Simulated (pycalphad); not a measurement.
CALPHAD calculation (pycalphad, COST 507 light-alloy database (1999)), 1 atm. The data set is of 1999 and partly superseded. Diffusion is slow at the low end, where real alloys seldom reach equilibrium.

Molar enthalpy of Al-7.117Ti (wt.%) in equilibrium (SER reference):

```
T (K)  H (kJ/mol)              phases
-----  ----------  ------------------
1850        54.25              liquid
1775        51.82              liquid
1700        49.40              liquid
1625        46.99              liquid
1550        44.58              liquid
1475        42.17              liquid
1450        41.37              liquid
1425        40.57              liquid
1400        39.50  liquid + AL3M_D022
1325        35.51  liquid + AL3M_D022
1250        32.26  liquid + AL3M_D022
1175        29.38  liquid + AL3M_D022
1100        26.71  liquid + AL3M_D022
1025        24.16  liquid + AL3M_D022
950         21.69  liquid + AL3M_D022
925         12.09     fcc + AL3M_D022
900         11.23     fcc + AL3M_D022
875         10.38     fcc + AL3M_D022
800          7.95     fcc + AL3M_D022
725          5.64     fcc + AL3M_D022
650          3.43     fcc + AL3M_D022
575          1.29     fcc + AL3M_D022
500         -0.78     fcc + AL3M_D022
```

Cooling from 1425 K to 925 K, across the freezing range, releases 28.5 kJ/mol, or 1020 J/g. The slope is 32 J/(mol K) in the liquid and 34 J/(mol K) just below the solidus, where it includes any heat of precipitation. Liquidus 1409 K, solidus 938 K. Changes were sought between steps of 25 K, so a narrower field can be missed.

Database names, with the compositions (at.%) that they take in these runs: AL3M_D022: Al 75 Ti 25.
